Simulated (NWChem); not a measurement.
Molecule: C$_{4}$H$_{5}$, doublet; SMILES C=[C]C=C

```xyz
9

C     -0.1818    -1.8894     0.0000
C      0.1514    -0.6283     0.0000
C      0.4999     0.6794     0.0000
C     -0.3822     1.7602     0.0000
H     -0.3301    -2.4488    -0.9340
H     -0.3301    -2.4488     0.9340
H      1.5776     0.8934     0.0000
H     -1.4633     1.6067     0.0000
H     -0.0031     2.7833     0.0000
```
Atoms are numbered in this order, from 1.

All runs: NWChem. Spin-unrestricted. In the optimisation the excess spin sits in a" (Cs, its own frame). Geometry: optimised at PBE0/def2-SVP, spin-unrestricted. No stability test was run on the SCF state. Solvent water, SMD (1 M gas to 1 M solution), gas-phase geometry. Reactions with the solvent are ignored.

Question: Among these, which level gives the highest value of “solvation free energy (kcal/mol)”?
A. PBE0/def2-SVPD
B. PBE0/STO-3G
C. PBE0/def2-SVP
D. PBE0/def2-TZVPP

Answer: B, PBE0/STO-3G. Values: PBE0/def2-TZVPP 0.9; PBE0/def2-SVPD 1.2; PBE0/def2-SVP 1.3; PBE0/STO-3G 2.6
